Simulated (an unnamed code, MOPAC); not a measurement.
A series of substituents X on one scaffold: vinyl-X. Gas-phase values, no solvent. One relaxed conformer stands for each flexible species; it need not be the lowest. Strings in code marks are SMILES.

Quantity: vertical ionisation energy (energy after one electron is removed minus that of the parent at the parent's geometry), in eV. The restricted reference of `C=CC=O` and `BC=C` is unstable towards unrestricted orbitals.

Level 1: frozen-core CCSD(T)/def2-TZVPP // B3LYP-D3(BJ)/def2-TZVP (unnamed code)
Level 2: minus the HOMO energy of PM3 // B3LYP-D3(BJ)/def2-TZVP (MOPAC)
Level 3: minus the HOMO energy of PM7 // B3LYP-D3(BJ)/def2-TZVP (MOPAC)
Level 4: HF/def2-TZVPP // B3LYP-D3(BJ)/def2-TZVP (unnamed code)

| species | level 1 | level 2 | level 3 | level 4 |
|---|---|---|---|---|
| `BC=C` | 10.97 | 11.20 | 10.89 | 9.20 |
| `C=CO` (C–C–O–H torsion 180°) | 9.37 | 9.65 | 9.79 | 8.10 |
| `C=CC=O` (C–C–C–O torsion 180°) | 10.10 | 10.68 | 10.29 | 8.58 |
| `C=CF` | 10.59 | 10.72 | 10.97 | 9.20 |
| `C=[CH][GeH3]` | 10.36 | 10.28 | 10.45 | 8.78 |
| `C=CN` | 8.47 | 8.59 | 8.89 | 7.20 |
| `C=CCl` | 10.14 | 9.96 | 10.48 | 8.97 |
| `C=CC` | 9.99 | 10.14 | 10.17 | 8.37 |
